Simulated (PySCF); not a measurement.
Gas-phase reaction: 5 InHCl2 ⇌ 4 InCl2 + InH3 + 2 HCl

Energies from PySCF, thermal terms from the rigid-rotor harmonic-oscillator model, ideal gas at 1 bar. † marks an energy on the PBE0/def2-TZVP geometry and frequencies; other levels use their own. MP2 and CCSD(T) freeze the core. Open shells (unrestricted): InCl2 (multiplicity 2); the rest are closed-shell singlets. In: scalar-relativistic def2 core potential, no spin-orbit coupling. InHCl2, InCl2, InH3: computed as isolated molecules; such fragments, hydroxides, amides, oligomers or adducts are transient or little studied in the gas. MP2 isn't extrapolated to the basis-set limit; its ΔH°(298 K) is 483.7 kJ in def2-SVP and 499.8 kJ in def2-TZVPP. CCSD(T) isn't extrapolated to the basis-set limit; its ΔH°(298 K) is 466.2 kJ in def2-SVP and 479.4 kJ in def2-TZVPP. The harmonic model lacks anharmonicity and excited electronic states, which grow with temperature; levels with a mode under 35 cm⁻¹ are left out. Soft modes under 120 cm⁻¹ make the harmonic entropy rough for InHCl2, InCl2.

ΔH° and ΔS° at 298 K: CCSD(T)/def2-TZVPP† 479 kJ, 292 J/K; HF/def2-TZVP† 379 kJ, 292 J/K; M06-2X/def2-TZVP† 457 kJ, 292 J/K; MP2/def2-SVP† 484 kJ, 292 J/K; PBE0/def2-SVP† 439 kJ, 292 J/K; PBE0/def2-TZVP 445 kJ, 292 J/K.

Task: With the heat capacities included, give log10 K (1 bar) at 500, 1000, 1200, 1400, 1800 K from CCSD(T)/def2-TZVPP†, HF/def2-TZVP†, M06-2X/def2-TZVP†, MP2/def2-SVP†, PBE0/def2-SVP†, PBE0/def2-TZVP.

Result: 
| T (K) | CCSD(T)/def2-TZVPP† | HF/def2-TZVP† | M06-2X/def2-TZVP† | MP2/def2-SVP† | PBE0/def2-SVP† | PBE0/def2-TZVP |
|---|---|---|---|---|---|---|
| 500 | -34.9 | -24.4 | -32.6 | -35.4 | -30.7 | -31.3 |
| 1000 | -10.3 | -5.0 | -9.1 | -10.5 | -8.1 | -8.5 |
| 1200 | -6.3 | -1.9 | -5.3 | -6.4 | -4.5 | -4.8 |
| 1400 | -3.4 | 0.3 | -2.6 | -3.6 | -1.9 | -2.1 |
| 1800 | 0.3 | 3.2 | 0.9 | 0.2 | 1.5 | 1.3 |
